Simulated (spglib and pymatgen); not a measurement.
A powder of Nb5SiB2 is tetragonal.

Simulated powder pattern, Cu Kα, λ = 1.54184 Å (kinematic, ideal powder, no thermal factors, no anomalous dispersion; the 18 strongest lines at most, above 1 %, up to 2θ = 90°):

```
2θ (°)  I/Imax (%)
------  ----------
25.22           13
30.62           19
32.41           14
32.85           79
36.86           39
39.61          100
40.70           19
42.30           66
45.76           51
50.87          9.8
61.49           16
65.04           25
65.94           22
67.86           11
71.55           31
81.95           14
85.73          9.2
86.61           14
```

Q: Index the lines and give the lattice centring and cell parameters.

A: Centring I, a = b = 6.2702 Å, c = 11.6804 Å, α = β = γ = 90.00°. Lines: 25.22° (112), 30.62° (004), 32.41° (202), 32.85° (211), 36.86° (114), 39.61° (213), 40.70° (220), 42.30° (204), 45.76° (310), 50.87° (215), 61.49° (411), 65.04° (217), 65.94° (413), 67.86° (404), 71.55° (334), 81.95° (318), 85.73° (514), 86.61° (417). The structure behind the pattern has space group I4/mcm (No. 140); the lines alone need not fix it.

The structure is the DFT-relaxed one (GGA, GGA+U or r2SCAN) of Materials Project entry mp-1209930. (spglib and pymatgen; tolerance 0.01 Å.)
